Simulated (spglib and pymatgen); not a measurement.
KSrCO₃F in P-6m2

```cif
data_CFKO3Sr
_chemical_formula_sum 'K1 Sr1 C1 O3 F1'
_space_group_name_H-M_alt 'P-6m2'
_space_group_IT_number 187
_space_group_name_Hall 'P -6 2'
_cell_length_a 5.31426
_cell_length_b 5.31426
_cell_length_c 4.76639
_cell_angle_alpha 90.000
_cell_angle_beta 90.000
_cell_angle_gamma 120.000
loop_
_atom_site_label
_atom_site_type_symbol
_atom_site_symmetry_multiplicity
_atom_site_Wyckoff_symbol
_atom_site_fract_x
_atom_site_fract_y
_atom_site_fract_z
_atom_site_occupancy
K1 K 1 e 0.66667 0.33333 0.00000 1
Sr1 Sr 1 d 0.33333 0.66667 0.50000 1
C1 C 1 b 0.00000 0.00000 0.50000 1
O1 O 3 k 0.28322 0.14161 0.50000 1
F1 F 1 c 0.33333 0.66667 0.00000 1
```

### Question
Describe the stacking of atomic layers parallel to (110) and the surface mesh of an ideal cut.

### Answer
Surface mesh 4.766 Å × 9.205 Å, angle 90.0°, area 43.87 Å². The stacking repeats (up to a lateral shift) every 2.657 Å. Layers (atoms within 0.1 Å grouped), per mesh:

```csv
layer,height (Å),atoms,gap to next (Å)
1,0.00,F Sr C K O,1.13
2,1.13,O,0.40
3,1.53,O,1.13
```

Coordinates from mp-865427 of the Materials Project (computed, not measured). By spglib and pymatgen, symprec 0.01 Å.
